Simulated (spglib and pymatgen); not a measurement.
Simulated powder pattern, Fe Kα, λ = 1.93735 Å (kinematic, ideal powder, no thermal factors, no anomalous dispersion; the 14 strongest lines at most, above 1 %, up to 2θ = 90°):

```tsv
2θ (°)	I/Imax (%)
18.30	2.0
26.06	1.8
32.03	91
37.08	50
37.18	100
53.52	74
53.60	37
63.68	15
63.81	30
66.97	39
78.99	6.4
79.23	13
87.89	14
88.01	7.2
```

Task: Pick the candidate that matches the pattern.
A. SnPb4Se5, R-3m, hexagonal axes (No. 166), a = b = 4.3927 Å, c = 52.9018 Å, α = β = 90.00°, γ = 120.00°
B. Ge3PbSe4, Pm (No. 6), a = 4.5955 Å, b = 3.9962 Å, c = 11.4821 Å, α = γ = 90.00°, β = 90.05°
C. Pb2SeS, P4/mmm (No. 123), a = b = 4.2971 Å, c = 6.0924 Å, α = β = γ = 90.00°
D. Sn2SeS, Pmc2₁ (No. 26), a = 4.0385 Å, b = 4.6518 Å, c = 11.4896 Å, α = β = γ = 90.00°

Result: C, Pb2SeS, P4/mmm (No. 123), a = b = 4.2971 Å, c = 6.0924 Å, α = β = γ = 90.00°

Other candidates: Sn2SeS, DFT-relaxed, Materials Project mp-1218960; SnPb4Se5, DFT-relaxed, Materials Project mp-1218958; Ge3PbSe4, DFT-relaxed, Materials Project mp-1224389.

Coordinates from mp-1219943 of the Materials Project (computed, not measured). (spglib and pymatgen; tolerance 0.01 Å.)
